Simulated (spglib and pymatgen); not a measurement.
Space group P4₂/n, origin choice 1 (No. 86); a = b = 11.022 Å, c = 5.471 Å, α = β = γ = 90.00°

| atom | site | symmetry | x | y | z |
|---|---|---|---|---|---|
| Zr | 8g | 1 | 0.4167 | 0.1053 | 0.0370 |
| Zr | 8g | 1 | 0.1392 | 0.0265 | 0.2833 |
| Zr | 8g | 1 | 0.7154 | 0.1811 | 0.0111 |
| As | 8g | 1 | 0.2058 | 0.0404 | 0.7884 |

The cell is strained by -3 % along [100]; perpendicular directions and fractional coordinates are kept.

Task: Which space group has the crystal after this change?

Result: Monoclinic, point group 2/m (order 4, from 8), Pearson symbol mP32. (No energy is implied.) Sites in one of the equivalent settings:

Space group P2/c (No. 13); a = 10.6912 Å, b = 5.4709 Å, c = 15.3552 Å, α = 90.00°, β = 134.13°, γ = 90.00°

```
atom  site  symmetry       x       y       z
----  ----  --------  ------  ------  ------
Zr      4g         1  0.3114  0.2130  0.1447
Zr      4g         1  0.5221  0.7130  0.1667
Zr      4g         1  0.1657  0.5333  0.3892
Zr      4g         1  0.1126  0.0333  0.7235
Zr      4g         1  0.1035  0.7389  0.0346
Zr      4g         1  0.5342  0.2389  0.0689
As      4g         1  0.2461  0.0384  0.4558
As      4g         1  0.1654  0.4616  0.2096
```

Structure: Materials Project mp-1200894, relaxed with DFT. By spglib and pymatgen, symprec 0.01 Å.
